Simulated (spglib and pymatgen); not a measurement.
# Ce$_{6}$Mg$_{23}$C: a form to analyse

Space group Fm-3m (No. 225); a = b = c = 14.405 Å, α = β = γ = 90.00°

```tsv
atom	site	symmetry	x	y	z
Ce	24e	4m.m	0.0000	0.0000	0.1823
Mg	32f	.3m	0.1722	0.1722	0.1722
Mg	32f	.3m	0.3800	0.3800	0.3800
Mg	24d	m.mm	0.0000	0.2500	0.2500
Mg	4b	m-3m	0.5000	0.5000	0.5000
C	4a	m-3m	0.0000	0.0000	0.0000
```

Primitive lattice vectors (Å):
```
0.0000  7.2025  7.2025
7.2025  0.0000  7.2025
7.2025  7.2025  0.0000
```

Problem. Give the reciprocal lattice vectors (with 2π) and the volume of the Brillouin zone.

Solution. rows in 1/Å:
```
-0.4362   0.4362   0.4362
 0.4362  -0.4362   0.4362
 0.4362   0.4362  -0.4362
```

Zone volume 0.3319 Å⁻³.

Problem. Reduce the Γ-centred 6×6×6 Monkhorst–Pack mesh by symmetry and time reversal: how many points are left?

Solution. 16 of 216.

Problem. Give a standard band path and its points in this reciprocal basis.

Solution. One answer among several that fit: the path of Hinuma et al. (seekpath, lattice type cF2): Γ–X, X–U, K–Γ, Γ–L, L–W, W–X.

```json
[
 {"point": "Γ", "k1": "0.0000", "k2": "0.0000", "k3": "0.0000"},
 {"point": "X", "k1": "0.5000", "k2": "0.0000", "k3": "0.5000"},
 {"point": "U", "k1": "0.6250", "k2": "0.2500", "k3": "0.6250"},
 {"point": "K", "k1": "0.3750", "k2": "0.3750", "k3": "0.7500"},
 {"point": "L", "k1": "0.5000", "k2": "0.5000", "k3": "0.5000"},
 {"point": "W", "k1": "0.5000", "k2": "0.2500", "k3": "0.7500"}
]
```

Coordinates from mp-1192742 of the Materials Project (computed, not measured). (spglib and pymatgen; tolerance 0.01 Å.)
